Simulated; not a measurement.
# Relaxation of the atoms of Mg₂ZnP₂ (P1, 5 atoms in the cell) at several settings

```
Mg2ZnP2
1.0
    4.01407     0.00000     0.00000
   -2.00704     3.47629     0.00000
    0.00000     0.00000     6.54388
Mg Zn P
2 1 2
Direct
  0.66805   0.32695   0.63061
  0.32918   0.65490   0.99824
  0.99310   0.00356   0.36309
  0.00581   0.00526   0.76511
  0.67053   0.34266   0.24294
```

Base: LDA (PW92), default PAW files made with PBE. Its settings: basis.ecutwfc = 420 eV; kpoints.mp_grid.grid = 7 7 4; kpoints.mp_grid.shift = 0.5 0.5 0.5; hamiltonian.xc = lda; hamiltonian.pseudopotentials = {kind: paw} (the program's default PAW files); scf.occupations.method = fixed. Starting volume 18.26 Å³ per atom.

Each line gives the change from the base single point and the result:

- atoms moved at random; relax: default → atoms; relax.f_tol: default → 0.005 eV/Å: pressure -2.99 GPa; largest force (vector length) 0.004 eV/Å; relaxation steps 5; free energy against the base single point -3.2 meV/atom.
- atoms moved at random; relax: default → atoms; relax.f_tol: default → 0.03 eV/Å: pressure -2.99 GPa; largest force (vector length) 0.003 eV/Å; relaxation steps 4; free energy against the base single point -3.2 meV/atom.
- atoms moved at random; relax: default → atoms; relax.f_tol: default → 0.1 eV/Å: pressure -2.98 GPa; largest force (vector length) 0.048 eV/Å; relaxation steps 3; free energy against the base single point -3.2 meV/atom.

The starting cell comes from a database of computed structures (which also holds hypothetical and non-ambient phases and stackings), without a prior relaxation at this level. Its atoms were displaced at random from the sites of space group no. 156. The program's pressure includes its estimate of the finite-basis (Pulay) stress.

Keys are those of the program.
